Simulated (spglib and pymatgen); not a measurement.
Space group P4₂/mbc (No. 135); a = b = 8.5911 Å, c = 5.7355 Å, α = β = γ = 90.00°

```csv
atom,site,symmetry,x,y,z
Mn,4d,2.22,0.0000,0.5000,0.2500
As,8h,m..,0.1903,0.1746,0.0000
O,8h,m..,0.3897,0.1413,0.0000
O,8g,..2,0.1850,0.3150,0.2500
```

### Question
Which reflections appear in the electron diffraction pattern down [100]?

### Answer
one of each Friedel pair, out to 0.74 1/Å (kinematic intensities, thin crystal, no double diffraction; above 0.5 % of the strongest):

| hkl | g (1/Å) | d (Å) | I (%) |
|---|---|---|---|
| 020 | 0.233 | 4.296 | 20 |
| 002 | 0.349 | 2.868 | 24 |
| 022 | 0.419 | 2.385 | 43 |
| 0 2 -2 | 0.419 | 2.385 | 43 |
| 041 | 0.497 | 2.011 | 1.5 |
| 0 4 -1 | 0.497 | 2.011 | 1.5 |
| 042 | 0.582 | 1.719 | 24 |
| 0 4 -2 | 0.582 | 1.719 | 24 |
| 004 | 0.697 | 1.434 | 100 |
| 060 | 0.698 | 1.432 | 49 |
| 043 | 0.700 | 1.428 | 0.7 |
| 0 4 -3 | 0.700 | 1.428 | 0.7 |
| 061 | 0.720 | 1.389 | 2.7 |
| 0 6 -1 | 0.720 | 1.389 | 2.7 |
| 024 | 0.735 | 1.360 | 4.0 |
| 0 2 -4 | 0.735 | 1.360 | 4.0 |

Coordinates from mp-752598 of the Materials Project (computed, not measured). (spglib and pymatgen; tolerance 0.01 Å.)
